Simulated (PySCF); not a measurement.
Gas-phase reaction: 3 SnF₄ + N = 3 SnF₃ + NF₃

Energies from PySCF, thermal terms from the rigid-rotor harmonic-oscillator model, ideal gas at 1 bar. † marks an energy on the PBE0/def2-TZVP geometry and frequencies; other levels use their own. MP2 and CCSD(T) freeze the core. Open shells (unrestricted): N (multiplicity 4), SnF₃ (multiplicity 2); the rest are closed-shell singlets. Sn: scalar-relativistic def2 core potential, no spin-orbit coupling. SnF₃: computed as isolated molecules; such fragments, hydroxides, amides, oligomers or adducts are transient or little studied in the gas. MP2 isn't extrapolated to the basis-set limit. CCSD(T) isn't extrapolated to the basis-set limit.

```
level                ΔH°(298 K), kJ
-------------------  --------------
CCSD(T)/def2-TZVPP†             ___
M06-2X/def2-TZVP†               487
MP2/def2-TZVPP†                 565
PBE/def2-SVP                    ___
PBE0/def2-QZVP†                 ___
PBE0/def2-SVP†                  ___
ωB97M-V/def2-TZVP†              455
ωB97X-V/def2-TZVP†              468
```

Problem. Complete the blanks.

Solution. 
- CCSD(T)/def2-TZVPP†, ΔH°(298 K), kJ: 547
- PBE/def2-SVP, ΔH°(298 K), kJ: 249
- PBE0/def2-QZVP†, ΔH°(298 K), kJ: 426
- PBE0/def2-SVP†, ΔH°(298 K), kJ: 351
